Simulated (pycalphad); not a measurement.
CALPHAD calculation (pycalphad, COST 507 light-alloy database (1999)), 1 atm. No gas phase is included, though pure Mg would boil below 1377 °C. The database dates from 1999; later assessments differ in places, in temperatures and in the compounds included. Diffusion is slow at the low end, where real alloys seldom reach equilibrium.

# Al-0.366Mn-0.3778Mg (wt.%): equilibrium cooling sequence

```tsv
T (°C)	phases above	phases below
658.0	LIQUID	FCC_A1 + LIQUID
653.8	FCC_A1 + LIQUID	FCC_A1
534.6	FCC_A1	AL6MN + FCC_A1
469.1	AL6MN + FCC_A1	AL12MN + AL6MN + FCC_A1
468.6	AL12MN + AL6MN + FCC_A1	AL12MN + FCC_A1
```

Changes were sought between steps of 25 K, so a narrower field can be missed.

Database names, with the compositions (at.%) that they take in these runs: AL6MN: Al 86 Mn 14; AL12MN: Al 92 Mn 8. FCC_A1 is fcc.
